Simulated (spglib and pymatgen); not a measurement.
Space group Fm-3m (No. 225); a = b = c = 7.322 Å, α = β = γ = 90.00°

| atom | site | symmetry | x | y | z |
|---|---|---|---|---|---|
| Na | 4a | m-3m | 0.0000 | 0.0000 | 0.0000 |
| Hg | 8c | -43m | 0.2500 | 0.2500 | 0.2500 |
| Hg | 4b | m-3m | 0.5000 | 0.5000 | 0.5000 |

### Question
How many optical modes are there at Γ, of which symmetry, and which show in IR and Raman spectra?

### Answer
Point group m-3m, 4 atoms in the primitive cell, 12 modes. Γ = T2g + 3T1u. Acoustic: T1u. IR active: 2T1u. Raman active: T2g. Silent: none. (Labels as in phonopy's character tables, standard setting.)

Coordinates from mp-1186142 of the Materials Project (computed, not measured). Worked out with spglib and pymatgen to 0.01 Å.
